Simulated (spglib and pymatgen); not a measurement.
**K2MnS2: one structure**

This cell was written in a non-standard basis with a shifted origin.

```yaml
crystal:
  lattice:
    - [6.98582, 11.86567, 3.12979]
    - [-0.56621, -7.36948, -2.65080]
    - [4.63807, 11.46575, -2.66870]
  atoms:
    - { symbol: K, position: [0.43184, 0.32022, 0.41500] }
    - { symbol: K, position: [0.11430, 0.68514, 0.12046] }
    - { symbol: K, position: [0.93184, 0.32022, 0.62046] }
    - { symbol: K, position: [0.61430, 0.68514, 0.91500] }
    - { symbol: Mn, position: [0.02307, 0.00268, 0.01773] }
    - { symbol: Mn, position: [0.52307, 0.00268, 0.51773] }
    - { symbol: S, position: [0.57796, 0.61246, 0.16444] }
    - { symbol: S, position: [0.07796, 0.61246, 0.87102] }
    - { symbol: S, position: [0.46818, 0.39290, 0.66444] }
    - { symbol: S, position: [0.96818, 0.39290, 0.37102] }
```

What is the symmetry of this crystal? Give space group, standard cell and sites.

Orthorhombic, point group mmm, Pearson symbol oI20; the primitive cell holds 10 atoms. Sites, in one of the equivalent choices of origin:

Space group Ibam (No. 72); a = 6.873 Å, b = 12.653 Å, c = 6.269 Å, α = β = γ = 90.00°

| atom | site | symmetry | x | y | z |
|---|---|---|---|---|---|
| K | 8j | ..m | 0.3412 | 0.1473 | 0.0000 |
| Mn | 4a | 222 | 0.0000 | 0.0000 | 0.2500 |
| S | 8j | ..m | 0.3049 | 0.3967 | 0.0000 |

Structure: Materials Project mp-8713, relaxed with DFT. Analysis: spglib and pymatgen, 0.01 Å.
